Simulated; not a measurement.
The gradient vanishes at this geometry of [Si(Me)Cl3]+ (point group C3v).

```xyz
8

C     -1.0984    -0.2145     0.0385
Si     0.9405     0.1837    -0.0330
Cl     1.5742    -1.0668    -1.4743
Cl     0.9828     2.1384    -0.5021
Cl     1.5356    -0.2724     1.8326
H     -1.1029    -1.2802     0.2945
H     -1.4264     0.4733     0.8263
H     -1.4054     0.0386    -0.9827
```
Charge +1, spin multiplicity 2.

Question: Minimum or saddle, according to PBE/def2-TZVP, unrestricted?

Answer: Minimum. Harmonic wavenumbers (cm⁻¹): 126, 126, 177, 177, 180, 216 (the lowest ones). No other multiplicity that converged ends lower. At this point <S²> = 0.75.
